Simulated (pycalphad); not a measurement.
An equivalent pycalphad script:

```python
from pycalphad import Database, equilibrium, calculate, variables as v
import numpy as np
db = Database('COST507.tdb')
comps = ['AL', 'SN', 'ZN', 'VA']
phases = ['BCT_A5', 'FCC_A1', 'HCP_ZN', 'LIQUID']
eq = equilibrium(db, comps, phases, {v.X('SN'): 0.0341, v.X('ZN'): 0.0459, v.T: np.arange(1100, 349, -20), v.P: 101325, v.N: 1}, output=['HM', 'SM'])
```

CALPHAD calculation (pycalphad, COST 507 light-alloy database (1999)), 1 atm. These are 1990s assessments: newer ones move some temperatures and phases. Phase fractions are per mole of atoms.

Results at three of the temperatures:

```
T = 840.00 K, P = 101325 Pa, N = 1 mol of atoms
G = -34737 J/mol, H = 17842 J/mol, S = 62.59 J/(mol K)  (SER reference)
chemical potentials (J/mol): Al -32617, Sn -61710, Zn -57194
phase             fraction      x(Al)      x(Sn)      x(Zn)
FCC_A1              0.8228     0.9681     0.0013     0.0306
LIQUID              0.1772     0.6966     0.1864     0.1171
```

```
T = 720.00 K, P = 101325 Pa, N = 1 mol of atoms
G = -27681 J/mol, H = 12551 J/mol, S = 55.88 J/(mol K)  (SER reference)
chemical potentials (J/mol): Al -26126, Sn -47776, Zn -43915
phase             fraction      x(Al)      x(Sn)      x(Zn)
FCC_A1              0.9487     0.9594   0.000674     0.0399
LIQUID              0.0513     0.1916     0.6523     0.1561
```

```
T = 420.00 K, P = 101325 Pa, N = 1 mol of atoms
G = -13118 J/mol, H = 3511 J/mol, S = 39.59 J/(mol K)  (SER reference)
chemical potentials (J/mol): Al -12537, Sn -22131, Zn -18062
phase             fraction      x(Al)      x(Sn)      x(Zn)
FCC_A1              0.9509     0.9673   4.35e-06     0.0327
BCT_A5              0.0344     0.0032     0.9924     0.0044
HCP_ZN              0.0147     0.0028   0.000152     0.9970
```

Changes of the phase set, refined by bisection:

```json
[
 {"T (°C)": "624.9", "phases above": "liquid", "phases below": "fcc + liquid"},
 {"T (°C)": "203.2", "phases above": "fcc + liquid", "phases below": "bct (Sn) + fcc + liquid"},
 {"T (°C)": "201.5", "phases above": "bct (Sn) + fcc + liquid", "phases below": "bct (Sn) + fcc"},
 {"T (°C)": "179.9", "phases above": "bct (Sn) + fcc", "phases below": "bct (Sn) + fcc + hcp (Zn)"}
]
```

FCC_A1 is fcc; HCP_ZN is hcp (Zn); BCT_A5 is bct (Sn).
